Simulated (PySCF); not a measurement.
SMILES c1oc(cc1)/C=C\O, GFN2-xTB optimised geometry.

```
14

O     -2.88    -0.40    -0.02
C     -2.16    -1.54    -0.01
C     -0.82    -1.64     0.00
C      0.10    -0.53     0.00
C      1.47    -0.53     0.00
C      1.88     0.82     0.00
C      0.73     1.56     0.00
O     -0.35     0.75     0.00
H     -2.28     0.36    -0.02
H     -2.79    -2.41    -0.01
H     -0.37    -2.61     0.01
H      2.11    -1.39     0.00
H      2.88     1.20     0.00
H      0.55     2.61     0.00
```

Density from PBE0/def2-TZVP in PySCF at that geometry.

Minimum of the electron density along straight lines between bonded atoms, close to the bond critical point (lines longer than 1.1 times the sum of covalent radii, or with two minima, are not listed):

```
bond    length / Å  ρ at the minimum / e bohr⁻³  ∇²ρ there / e bohr⁻⁵  position (fraction from the first atom)
------  ----------  ---------------------------  --------------------  ---------------------------------------
O1–C2        1.343                        0.304                 -0.50                                     0.66
C2–C3        1.340                        0.347                 -1.05                                     0.52
C3–C4        1.440                        0.289                 -0.82                                     0.48
C4–C5        1.372                        0.331                 -0.97                                     0.52
C5–C6        1.414                        0.299                 -0.83                                     0.50
C6–C7        1.358                        0.338                 -1.00                                     0.48
C4–O8        1.361                        0.285            (withheld)                                     0.33
C7–O8        1.350                        0.289            (withheld)                                     0.33
O1–H9        0.970                        0.353            (withheld)                                     0.81
C2–H10       1.080                        0.294                 -1.09                                     0.65
C3–H11       1.077                        0.286                 -1.01                                     0.65
C5–H12       1.070                        0.290                 -1.05                                     0.65
C6–H13       1.071                        0.291                 -1.06                                     0.65
C7–H14       1.072                        0.295                 -1.10                                     0.65
```

Task: Complete the blanks.

Result: 
- C4–O8, ∇²ρ there / e bohr⁻⁵: -0.28
- C7–O8, ∇²ρ there / e bohr⁻⁵: -0.17
- O1–H9, ∇²ρ there / e bohr⁻⁵: -2.45
